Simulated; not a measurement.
**CsLi2Cl3 (Immm): the host for defect calculations**

Aim: the runs on the perfect crystal CsLi2Cl3 (Immm) that a defect calculation needs first.

Program: an electronic-structure code. Level of theory: plane-wave PAW DFPT, PBEsol; dielectric tensors, Born charges and zone-centre modes of the host, in the first sound run; inputs show where later runs differ. Results are calculated unless marked as measured.

### 1. The starting structure

It takes space group Immm (No. 71, orthorhombic). The conventional cell has a = 4.501 Å, b = 5.123 Å, c = 12.249 Å, α = 90.00°, β = 90.00°, γ = 90.00°. Cs has 12 Cl at 3.41 to 4.20 Å and 10 Li at 3.76 to 4.15 Å nearest. Nearest to Li lie 5 Cl at 2.36 to 2.60 Å. Nearest to Cl lie 4 Li at 2.45 to 2.60 Å and 4 Cs at 3.59 to 4.20 Å. Nearest to Cl lie 2 Li at 2.36 Å and 4 Cs at 3.41 Å. Farther neighbours and most contacts between anions are not listed.

### 2. Dielectric tensors of the host

The response to a uniform electric field gives the electronic dielectric tensor.

eps/input.yaml reads:

```yaml
crystal:
  lattice:
    - [-2.2505386429, 2.5615856673, 6.1244629751]
    - [2.2505386429, -2.5615856673, 6.1244629751]
    - [2.2505386429, 2.5615856673, -6.1244629751]
  atoms:
    - { symbol: Cs, position: [0.5, 0.5, 0.0] }
    - { symbol: Li, position: [0.8071651388, 0.8071651388, 0.0] }
    - { symbol: Li, position: [0.1928348612, 0.1928348612, 0.0] }
    - { symbol: Cl, position: [0.2720695979, 0.7720695979, 0.5] }
    - { symbol: Cl, position: [0.7279304021, 0.2279304021, 0.5] }
    - { symbol: Cl, position: [0.0, 0.0, 0.0] }
basis:
  ecutwfc: 420
hamiltonian:
  xc: pbesol
kpoints:
  mp_grid: { grid: [7, 7, 7] }
scf:
  occupations: { method: fixed }
  max_iter: 100
phonons:
  method: dfpt
  dielectric: true
  rigid_motions: translations
```

On the command line:

```sh
$ dft run input.yaml --threads 4 --pin off --max-ram 7536MiB --backend cpu --events-out ev --progress --plain --runs-dir out
```

Numbers of over 12 decimals in the logs are rounded to 6 here.

The log of the run:

```text
[... repeated set-up lines and file paths are left out, and long positions are rounded to six places ...]
Engine: dft, aarch64-unknown-linux-gnu
Pseudopotentials: kind: paw
Pseudopotential: Cs, paw, valence charge 9, recommended cutoff 420 eV (normal), Cs.paw
Pseudopotential: Li, paw, valence charge 3, recommended cutoff 420 eV (normal), Li.paw
Pseudopotential: Cl, paw, valence charge 7, recommended cutoff 420 eV (normal), Cl.paw
Functional definition: PBEsol
  exchange = pbesol_x
  correlation = pbesol_c
Crystal: 6 atoms, lattice volume = 141.229 Å³
Basis set: ecut = 420 eV, 2779 PW (Γ), exchange–correlation on 96×96×96 points (8 copies of the dense FFT grid, shifted against one another)
Bands: 24, of which v1, the nominal top of the filled ones, is band 18 counted from 1 (17 counted from 0)
Symmetry: 8 space group operations
k-points: 172 of 343 (irreducible under 1 space group operation, time reversal used)
Non-local potential: Cs, projectors of the file, l = 0: 3, l = 1: 2, l = 2: 2, l = 3: 2
Non-local potential: Li, projectors of the file, l = 0: 3, l = 1: 2, l = 2: 1
Non-local potential: Cl, projectors of the file, l = 0: 2, l = 1: 2, l = 2: 2
PAW form: soft (Blöchl's): semilocal exchange-correlation on the pseudo side does not see the compensation charge
PAW frozen core: Cs, regenerated for the run's functional, and the local potential with it (the file was generated under x = pbe(κ = 0.804, μ = 0.219515), c = pbe(β = 0.066725))
PAW frozen core: Cl, regenerated for the run's functional, and the local potential with it (the file was generated under x = pbe(κ = 0.804, μ = 0.219515), c = pbe(β = 0.066725))
PAW one-centre angular grid: Cs, 194 points (default); XC on 64 Gauss nodes
PAW one-centre angular grid: Li, 110 points (default); XC on 64 Gauss nodes
PAW one-centre angular grid: Cl, 110 points (default); XC on 64 Gauss nodes
Initial density: superposition of atomic densities (neutral atoms: chi_scale 0, normalization atom), corrected by the library's trained network
Initial wavefunctions: pseudopotential atomic-orbital guess
Functional: x = pbesol(κ = 0.804, μ = 0.123457), c = pbesol(β = 0.046)
SCF iter   1: F=—  HF=-9185.512402 eV  |F-HF|=—  |Δ(HF+E_count)|=         —  Δρ=3.29e-3  dr2=2.16e-2  ethr=1.77e-3  ⟨swp⟩=4.8  Hψ=17217  notcnv=0  defer=645
preconditioner: auto → Resta (q_TF=auto, 2.172 Å⁻¹)  ε∞=3.1  [insulator: Δε(μ)=5.300 eV  Ē_g=11.886 eV  n_scr=32 (ndim 8)  ℏωp=17.1 eV  f_vac=0.005  ε∞_Penn≈3.1]
SCF iter   2: F=—  HF=-9185.504354 eV  |F-HF|=—  |Δ(HF+E_count)|=   8.05e-3  Δρ=1.41e-3  dr2=3.61e-3  ethr=6.00e-5  ⟨swp⟩=2.2  Hψ=8399  notcnv=0  defer=688
SCF iter   3: F=—  HF=-9185.503734 eV  |F-HF|=—  |Δ(HF+E_count)|=   6.20e-4  Δρ=3.47e-4  dr2=1.26e-4  ethr=1.00e-5  ⟨swp⟩=2.1  Hψ=6133  notcnv=0  defer=688
SCF iter   4: F=—  HF=-9185.503827 eV  |F-HF|=—  |Δ(HF+E_count)|=   9.33e-5  Δρ=7.26e-5  dr2=1.20e-5  ethr=3.50e-7  ⟨swp⟩=2.0  Hψ=6344  notcnv=0  defer=688
SCF iter   5: F=—  HF=-9185.503831 eV  |F-HF|=—  |Δ(HF+E_count)|=   4.16e-6  Δρ=2.03e-5  dr2=6.24e-7  ethr=3.32e-8  ⟨swp⟩=2.0  Hψ=6549  notcnv=0  defer=428
SCF iter   6: F=—  HF=-9185.503842 eV  |F-HF|=—  |Δ(HF+E_count)|=   1.05e-5  Δρ=2.89e-6  dr2=1.51e-8  ethr=1.73e-9  ⟨swp⟩=2.0  Hψ=6418  notcnv=0  defer=345
SCF iter   7: F=—  HF=-9185.503842 eV  |F-HF|=—  |Δ(HF+E_count)|=   2.29e-8  Δρ=6.44e-7  dr2=8.88e-10  ethr=4.21e-11  ⟨swp⟩=2.0  Hψ=6383  notcnv=0  defer=345
SCF iter   8: F=-9185.503842 eV  HF=-9185.503842 eV  |F-HF|=5.46e-12  |Δ(HF+E_count)|=  6.80e-10  Δρ=1.68e-7  dr2=5.09e-11  ethr=1.00e-12  ⟨swp⟩=13.5  Hψ=29612  notcnv=0
SCF 1 converged in 8 iterations: F = -9185.503842 eV  dr2 = 5.09e-11
  greatest PAW one-centre occupation: 1.000 electrons in one spin orbital (limit 2), on the Li atom at site 2 (counted from 0), in its partial waves of l = 0
NSCF: frozen V_eff on 12 k-points
DFPT response loops at Γ: preconditioner auto → none (the input reference at scf.mixing.eps_inf says where Resta's filter doesn't serve); β = 0.50; Broyden in place of MSR1
SCF converged after 8 iterations
Free energy (F): -9185.503842 eV
Harris-Foulkes:  -9185.503842 eV  (|F-HF|=5.46e-12)
Internal energy: -9185.503842 eV  (E = F + TS)
E sigma→0 (E₀):  -9185.503842 eV
Fermi energy:    2.121023 eV
--- Per-component energies (eV) ---
  E_band       = -266.083343
  E_kinetic    = 671.222795
  E_local      = -1149.070819  (includes V_loc(G=0)·N_el)
  E_nonlocal   = 51.776452
  E_hartree    = 359.043197
  E_xc         = -514.039122
  E_vxc        = -520.730331  (∫ρ·V_xc dr)
  E_paw        = -6948.389293  (= ΣΔE_a)
  E_vpaw       = -37.368157  (= ΣTr[D̂ρ^β])
  E_aug_tail   = 0.000307  (compensation charges beyond the density's cutoff)
  E_ewald      = -1656.426816
  E_core_change = 0.379456  (= ΣΔE_core)
  E_smearing   = -0.000000  (= −TS)
  E_closure    = 0.000000  (closes the sum)
  Σ components = -9185.503842   (vs F -9185.503842, Δ=0.00e0)
--- Band table (eV; the first three rows and the last of 172) ---
  k-point 0: bands = ["-40.7790", "-40.7772", "-16.8549", "-11.0043", [... 16 left out ...] "8.7725", "9.4300", "10.0738", "10.0902"]
  k-point 1: bands = ["-40.7788", "-40.7773", "-16.8453", "-10.9532", [... 16 left out ...] "9.1562", "9.6188", "9.9512", "10.5830"]
  [... further k-points left out ...]
--- Phonons (Γ-DFPT): 12 representative perturbations + reference, on 172 of 343 k-points (Σ response iterations 45) ---
  k mesh reduced under 1 symmetry operation, with k and −k counted as one. Each operation leaves every solved perturbation unchanged. A smaller set is not considered because the run solves the response to a homogeneous field
  ASR residual: 1.737e-4 → 0.000e0 eV/Å²; symmetrization residual: 8.044e-7 eV/Å²
  ASR residual per site (eV/Å²): 7.92e-5 2.74e-5 2.74e-5 1.27e-4 1.27e-4 1.74e-4
  Γ frequencies (cm⁻¹): 0.00 0.00 0.00 55.85 65.04 66.43 95.59 110.77 130.31 135.03 151.56 160.06 168.82 179.26 271.92 276.63 334.02 353.72
  ε∞ (high-frequency dielectric tensor):
        2.854668     0.000000     0.000000
        0.000000     2.893151     0.000000
        0.000000     0.000000     2.779118
  ε⁰ (static dielectric tensor: ions relaxed, cell fixed):
        6.774603    -0.000000    -0.000000
       -0.000000    18.278832    -0.000000
       -0.000000    -0.000000     7.269824
  ε⁰ − ε∞ (ionic part):
        3.919935    -0.000000    -0.000000
       -0.000000    15.385681    -0.000000
       -0.000000    -0.000000     4.490706
  softest optical mode at Γ: 55.85 cm⁻¹; the repairs (sum rule, projections) moved no ω² at Γ by more than (1.38 cm⁻¹)²
  Born effective charges Z* (e; rows j = field, columns β = displacement):
    site 0:
         1.42901    0.00000    0.00000
         0.00000    1.34878    0.00000
         0.00000   -0.00000    1.25723
    site 1:
         1.10283    0.00000    0.00000
         0.00000    1.18076    0.00000
         0.00000   -0.00000    1.03355
    site 2:
         1.10283    0.00000    0.00000
         0.00000    1.18076    0.00000
         0.00000    0.00000    1.03355
    site 3:
        -1.29298    0.00000    0.00000
         0.00000   -1.26177    0.00000
         0.00000   -0.00000   -1.00435
    site 4:
        -1.29298    0.00000    0.00000
         0.00000   -1.26177    0.00000
         0.00000    0.00000   -1.00435
    site 5:
        -1.04871    0.00000    0.00000
         0.00000   -1.18677    0.00000
         0.00000   -0.00000   -1.31563
  Z* charge neutrality: 7.375e-5 e pre-enforcement
  k-mesh period / interband length: 31.5 Å / 1.20 Å = 26.16 at k = (0.0000, 0.0000, 0.0000), direct gap 5.351 eV — 14 or more, which is no proof of convergence
  optical modes at Γ without the LO–TO term, one row a degenerate level:
      ω (cm⁻¹)  modes    IR ((D/Å)²/amu)
         55.85      1             1.1301
         65.04      1             0.2352
         66.43      1             0.9417
         95.59      1             0.0000
        110.77      1             0.7928
        130.31      1             7.1246
        135.03      1             4.3194
        151.56      1             0.0000
        160.06      1             0.0000
        168.82      1             0.1688
        179.26      1             0.0000
        271.92      1            10.3046
        276.63      1             0.0000
[...]
optical modes at Γ + LO–TO along q̂ = [1.0000, 0.0000, 0.0000]:
      ω (cm⁻¹)  modes    IR ((D/Å)²/amu)
[...]
optical modes at Γ + LO–TO along q̂ = [0.0000, 1.0000, 0.0000]:
      ω (cm⁻¹)  modes    IR ((D/Å)²/amu)
[...]
optical modes at Γ + LO–TO along q̂ = [0.0000, 0.0000, 1.0000]:
      ω (cm⁻¹)  modes    IR ((D/Å)²/amu)
[...]
95.59      1             0.0000
        110.77      1             0.7928
        130.31      1             7.1246
        135.03      1             4.3194
        151.56      1             0.0000
        160.06      1             0.0000
        170.79      1             0.0896
        179.26      1             0.0000
        271.92      1            10.3046
        276.63      1             0.0000
        353.72      1             0.0000
        401.03      1             9.3143
```

The job ended after 6.9 min (4 threads of Arm Neoverse V1, shared host; peak memory 2.7 GiB; 27 min of CPU time).

Reading the cycles: dr2 is the Hartree energy of the density residual (eV), the measure of convergence; HF is the Harris–Foulkes estimate of the energy, which meets the free energy F at convergence.

Electronic dielectric tensor:

```
2.85 0.00 0.00
0.00 2.89 0.00
0.00 0.00 2.78
```

Static dielectric tensor:

```
 6.77  0.00  0.00
 0.00 18.28  0.00
 0.00  0.00  7.27
```

The principal values of the electronic dielectric tensor are 2.78, 2.85 and 2.89. The principal values of the static dielectric tensor are 6.77, 7.27 and 18.28.

### 3. Primitive cell on a dense mesh

A dense mesh gives the host's converged energy, against which the supercell's sampling is tested.

This step: plane-wave PAW DFT, PBEsol; single point of the host's primitive cell on a dense mesh.

dense/input.yaml, as its differences from eps/input.yaml of step 2:

```diff
@@ -14,2 +14,3 @@
   ecutwfc: 420
+  xc_grid: 2
 hamiltonian:
@@ -17,9 +18,5 @@
 kpoints:
-  mp_grid: { grid: [7, 7, 7] }
+  mp_grid: { grid: [8, 8, 8] }
 scf:
-  occupations: { method: fixed }
-  max_iter: 100
-phonons:
-  method: dfpt
-  dielectric: true
-  rigid_motions: translations
+  occupations: { method: fermi_dirac, width: 0.01 }
+  max_iter: 80
```

The log of the run:

```text
[...]
basis.fft_grid_basis auto: the FFT boxes are laid along the combinations [[1, 0, 1], [0, 1, 1], [0, 0, 1]] of the cell's own vectors, 5.123, 4.501 and 7.010 Å long. The dense box has 36×32×48 points. [...]
[...]
Crystal: 6 atoms, lattice volume = 141.229 Å³
Basis set: ecut = 420 eV, 2779 PW (Γ), FFT grids on a1+a3, a2+a3, a3, exchange–correlation on 72×64×96 points (8 copies of the dense FFT grid, shifted against one another)
Bands: 24, of which v1, the nominal top of the filled ones, is band 18 counted from 1 (17 counted from 0)
Symmetry: 8 space group operations
[...]
k-points: 95 of 512
[...]
SCF iter   1: F=—  HF=-9185.511809 eV  |F-HF|=—  |Δ(HF+E_count)|=         —  Δρ=3.34e-3  dr2=2.21e-2  ethr=1.77e-3  ⟨swp⟩=8.4  Hψ=12639  notcnv=0
[...]
SCF iter   3: F=—  HF=-9185.503750 eV  |F-HF|=—  |Δ(HF+E_count)|=   5.81e-4  Δρ=3.54e-4  dr2=1.38e-4  ethr=9.65e-6  ⟨swp⟩=2.1  Hψ=3624  notcnv=0  defer=59
automatic band count: iteration 3 solves 23 bands in place of 24: the levels show a gap, and the empty bands left out lie too high to hold charge; the band table lists the bands solved (type scf.n_extra_bands for more)
SCF iter   4: F=—  HF=-9185.503838 eV  |F-HF|=—  |Δ(HF+E_count)|=   8.72e-5  Δρ=5.77e-5  dr2=7.65e-6  ethr=3.82e-7  ⟨swp⟩=2.0  Hψ=3636  notcnv=0  defer=59
[...]
SCF iter   6: F=-9185.503842 eV  HF=-9185.503842 eV  |F-HF|=1.57e-8  |Δ(HF+E_count)|=   3.03e-7  Δρ=3.91e-6  dr2=2.57e-8  ethr=3.92e-10  ⟨swp⟩=3.0  Hψ=5554  notcnv=0
SCF 1 converged in 6 iterations: F = -9185.503842 eV  dr2 = 2.57e-8
[...]
SCF converged after 6 iterations
Free energy (F): -9185.503842 eV
[...]
Internal energy: -9185.503842 eV  (E = F + TS)
E sigma→0 (E₀):  -9185.503842 eV
Fermi energy:    4.800303 eV
[...]
```

It took 4.4 s on 4 threads; peak memory 0.58 GiB.

### 4. Self-consistent run

This step: plane-wave PAW DFT, PBEsol; single point of the defect-free supercell, a test of its k-points.

System of this step: CsLi2Cl3 (Immm). The cell holds 72 atoms: 12 Cs, 24 Li and 36 Cl. Cell: a = 13.503 Å, b = 11.191 Å, c = 12.249 Å, α = 90.0°, β = 90.0°, γ = 66.3°.

pristine.sampling/input.yaml reads:

```yaml
crystal:
  lattice:
    - [13.5032318576, 0.0, 0.0]
    - [4.5010772859, 10.2463426693, 0.0]
    - [0.0, 0.0, 12.2489259502]
  atoms:
    - { symbol: Cs, position: [0.0, 0.0, 0.5] }
    - { symbol: Cs, position: [0.0833333333, 0.25, 0.0] }
    - { symbol: Cs, position: [0.1666666667, 0.5, 0.5] }
    - { symbol: Cs, position: [0.25, 0.75, 0.0] }
    - { symbol: Li, position: [0.0, 0.0, 0.8071651388] }
    - { symbol: Li, position: [0.0833333333, 0.25, 0.3071651388] }
    - { symbol: Li, position: [0.1666666667, 0.5, 0.8071651388] }
    - { symbol: Li, position: [0.25, 0.75, 0.3071651388] }
    - { symbol: Li, position: [0.0, 0.0, 0.1928348612] }
    - { symbol: Li, position: [0.0833333333, 0.25, 0.6928348612] }
    - { symbol: Li, position: [0.1666666667, 0.5, 0.1928348612] }
    - { symbol: Li, position: [0.25, 0.75, 0.6928348612] }
    - { symbol: Cl, position: [0.0, 0.5, 0.2720695979] }
    - { symbol: Cl, position: [0.0833333333, 0.75, 0.7720695979] }
    - { symbol: Cl, position: [0.1666666667, 0.0, 0.2720695979] }
    - { symbol: Cl, position: [0.25, 0.25, 0.7720695979] }
    - { symbol: Cl, position: [0.0, 0.5, 0.7279304021] }
    - { symbol: Cl, position: [0.0833333333, 0.75, 0.2279304021] }
    - { symbol: Cl, position: [0.1666666667, 0.0, 0.7279304021] }
    - { symbol: Cl, position: [0.25, 0.25, 0.2279304021] }
    - { symbol: Cl, position: [0.0, 0.0, 0.0] }
    - { symbol: Cl, position: [0.0833333333, 0.25, 0.5] }
    - { symbol: Cl, position: [0.1666666667, 0.5, 0.0] }
    - { symbol: Cl, position: [0.25, 0.75, 0.5] }
    - { symbol: Cs, position: [0.3333333333, 0.0, 0.5] }
    - { symbol: Cs, position: [0.4166666667, 0.25, 0.0] }
    - { symbol: Cs, position: [0.5, 0.5, 0.5] }
    - { symbol: Cs, position: [0.5833333333, 0.75, 0.0] }
    - { symbol: Li, position: [0.3333333333, 0.0, 0.8071651388] }
    - { symbol: Li, position: [0.4166666667, 0.25, 0.3071651388] }
    - { symbol: Li, position: [0.5, 0.5, 0.8071651388] }
    - { symbol: Li, position: [0.5833333333, 0.75, 0.3071651388] }
    - { symbol: Li, position: [0.3333333333, 0.0, 0.1928348612] }
    - { symbol: Li, position: [0.4166666667, 0.25, 0.6928348612] }
    - { symbol: Li, position: [0.5, 0.5, 0.1928348612] }
    - { symbol: Li, position: [0.5833333333, 0.75, 0.6928348612] }
    - { symbol: Cl, position: [0.3333333333, 0.5, 0.2720695979] }
    - { symbol: Cl, position: [0.4166666667, 0.75, 0.7720695979] }
    - { symbol: Cl, position: [0.5, 0.0, 0.2720695979] }
    - { symbol: Cl, position: [0.5833333333, 0.25, 0.7720695979] }
    - { symbol: Cl, position: [0.3333333333, 0.5, 0.7279304021] }
    - { symbol: Cl, position: [0.4166666667, 0.75, 0.2279304021] }
    - { symbol: Cl, position: [0.5, 0.0, 0.7279304021] }
    - { symbol: Cl, position: [0.5833333333, 0.25, 0.2279304021] }
    - { symbol: Cl, position: [0.3333333333, 0.0, 0.0] }
    - { symbol: Cl, position: [0.4166666667, 0.25, 0.5] }
    - { symbol: Cl, position: [0.5, 0.5, 0.0] }
    - { symbol: Cl, position: [0.5833333333, 0.75, 0.5] }
    - { symbol: Cs, position: [0.6666666667, 0.0, 0.5] }
    - { symbol: Cs, position: [0.75, 0.25, 0.0] }
    - { symbol: Cs, position: [0.8333333333, 0.5, 0.5] }
    - { symbol: Cs, position: [0.9166666667, 0.75, 0.0] }
    - { symbol: Li, position: [0.6666666667, 0.0, 0.8071651388] }
    - { symbol: Li, position: [0.75, 0.25, 0.3071651388] }
    - { symbol: Li, position: [0.8333333333, 0.5, 0.8071651388] }
    - { symbol: Li, position: [0.9166666667, 0.75, 0.3071651388] }
    - { symbol: Li, position: [0.6666666667, 0.0, 0.1928348612] }
    - { symbol: Li, position: [0.75, 0.25, 0.6928348612] }
    - { symbol: Li, position: [0.8333333333, 0.5, 0.1928348612] }
    - { symbol: Li, position: [0.9166666667, 0.75, 0.6928348612] }
    - { symbol: Cl, position: [0.6666666667, 0.5, 0.2720695979] }
    - { symbol: Cl, position: [0.75, 0.75, 0.7720695979] }
    - { symbol: Cl, position: [0.8333333333, 0.0, 0.2720695979] }
    - { symbol: Cl, position: [0.9166666667, 0.25, 0.7720695979] }
    - { symbol: Cl, position: [0.6666666667, 0.5, 0.7279304021] }
    - { symbol: Cl, position: [0.75, 0.75, 0.2279304021] }
    - { symbol: Cl, position: [0.8333333333, 0.0, 0.7279304021] }
    - { symbol: Cl, position: [0.9166666667, 0.25, 0.2279304021] }
    - { symbol: Cl, position: [0.6666666667, 0.0, 0.0] }
    - { symbol: Cl, position: [0.75, 0.25, 0.5] }
    - { symbol: Cl, position: [0.8333333333, 0.5, 0.0] }
    - { symbol: Cl, position: [0.9166666667, 0.75, 0.5] }
basis:
  ecutwfc: 420
  xc_grid: 2
hamiltonian:
  xc: pbesol
kpoints:
  mp_grid: { grid: [1, 1, 1], shift: [0.25, 0.25, 0.25] }
scf:
  occupations: { method: fermi_dirac, width: 0.01 }
  max_iter: 80
```

The log of the run:

```text
[...]
Crystal: 72 atoms, lattice volume = 1694.746 Å³
Basis set: ecut = 420 eV, 33169 PW (Γ), exchange–correlation on 192×150×180 points (8 copies of the dense FFT grid, shifted against one another)
Bands: 288, of which v1, the nominal top of the filled ones, is band 216 counted from 1 (215 counted from 0)
Symmetry: 24 space group operations
k-points: 1
[...]
SCF iter   1: F=—  HF=-110226.028900 eV  |F-HF|=—  |Δ(HF+E_count)|=         —  Δρ=3.34e-3  dr2=2.67e-1  ethr=1.77e-3  ⟨swp⟩=8.0  Hψ=1388  notcnv=0  defer=34
[...]
SCF iter   6: F=-110225.917361 eV  HF=-110225.917361 eV  |F-HF|=7.84e-8  |Δ(HF+E_count)|=   4.67e-6  Δρ=2.43e-6  dr2=1.36e-7  ethr=2.31e-10  ⟨swp⟩=3.0  Hψ=492  notcnv=0
SCF 1 converged in 6 iterations: F = -110225.917361 eV  dr2 = 1.36e-7
[...]
SCF converged after 6 iterations
Free energy (F): -110225.917361 eV
[...]
Internal energy: -110225.917361 eV  (E = F + TS)
E sigma→0 (E₀):  -110225.917361 eV
Fermi energy:    4.931764 eV
[...]
```

Wall time 12 s (4 threads); peak memory 2.9 GiB; 42 s of CPU time.

Numbers from this step:

| Property | Result |
| --- | --- |
| energy over dense mesh | 0.001788 eV/atom |

[end of part 1 of 3]

[Logs are printed without paths, hosts, clocks, repeated set-up lines and the standing remarks that a program may print on its own settings, such as how far it seeks lower states.]

[Hosts, paths, dates, database ids (printed as entryN), source tags and the programs' standing remarks are cut or masked in the printed files.]

[Runs of the host that timed out are not shown.]

[For some hosts the program warned that the k-mesh of the response run may be too coarse for force constants and the static dielectric constant; such warnings are not always shown.]
